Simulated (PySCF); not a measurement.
Gas-phase reaction: 2 ZrCl3OH + 2 O = 2 ZrO2 + H2 + 3 Cl2

Energies from PySCF, thermal terms from the rigid-rotor harmonic-oscillator model, ideal gas at 1 bar. S°(298 K) at PBE0/def2-TZVP differs from the NASA 1993 table for ZrO2 (-6 J/mol/K); whether the harmonic model or the table's entry is off was not settled. † marks an energy on the PBE0/def2-TZVP geometry and frequencies. Open shells (unrestricted): O (multiplicity 3, electronic degeneracy 9); the rest are closed-shell singlets. Spin-orbit splitting is ignored; it lowers the true energy and changes the entropy of O. B3LYP is the form with VWN-RPA correlation. Zr: scalar-relativistic def2 core potential, no spin-orbit coupling. ZrCl3OH: computed as isolated molecules; such fragments, hydroxides, amides, oligomers or adducts are transient or little studied in the gas. The harmonic model lacks anharmonicity and excited electronic states, which grow with temperature; levels with a mode under 35 cm⁻¹ are left out. Soft modes under 120 cm⁻¹ make the harmonic entropy rough for ZrCl3OH.

| level | ΔE electronic, kJ | ΔH°(298 K), kJ | ΔS°(298 K), J/K | ΔG°(1200 K), kJ |
|---|---|---|---|---|
| B3LYP/def2-TZVP† | 955 | 931 | 244 | 669 |
| BLYP/def2-TZVP† | 797 | 773 | 244 | 511 |
| HF/def2-TZVP† | 1710 | 1686 | 244 | 1424 |
| PBE0/def2-QZVP† | 992 | 968 | 244 | 707 |
| r2SCAN/def2-TZVP† | 995 | 970 | 244 | 709 |
| ωB97X-V/def2-TZVP† | 1035 | 1011 | 244 | 750 |
ΔH° is lowest at BLYP/def2-TZVP† and highest at HF/def2-TZVP†. No reference value is set beside these.
